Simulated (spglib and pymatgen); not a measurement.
## Sc(ReO3)2: a form to analyse

```
Sc(ReO3)2
1.0
    7.51398     0.00000     0.00000
    0.00000     4.83390     0.00000
   -0.77121     0.00000     5.58454
Sc Re O
2 4 12
Direct
  0.50000   0.50000   0.00000
  0.50000   0.00000   0.50000
  0.14966   0.00910   0.12818
  0.85034   0.99090   0.87182
  0.85034   0.50910   0.37182
  0.14966   0.49090   0.62818
  0.38245   0.67555   0.67409
  0.61755   0.32445   0.32591
  0.61755   0.17555   0.82591
  0.38245   0.82445   0.17409
  0.07023   0.76799   0.84145
  0.92977   0.23201   0.15855
  0.92977   0.26799   0.65855
  0.07023   0.73201   0.34145
  0.75304   0.78344   0.57803
  0.24696   0.21656   0.42197
  0.24696   0.28344   0.92197
  0.75304   0.71656   0.07803
```

Problem. Give the reciprocal lattice vectors (with 2π) and the volume of the Brillouin zone.

Solution. rows in 1/Å:
```
0.8362  0.0000  0.1155
0.0000  1.2998  0.0000
0.0000  0.0000  1.1251
```

Zone volume 1.223 Å⁻³.

Problem. Reduce the Γ-centred 5×7×6 Monkhorst–Pack mesh by symmetry and time reversal: how many points are left?

Solution. 64 of 210.

The structure is the DFT-relaxed one (GGA, GGA+U or r2SCAN) of Materials Project entry mp-558610. Worked out with spglib and pymatgen to 0.01 Å.
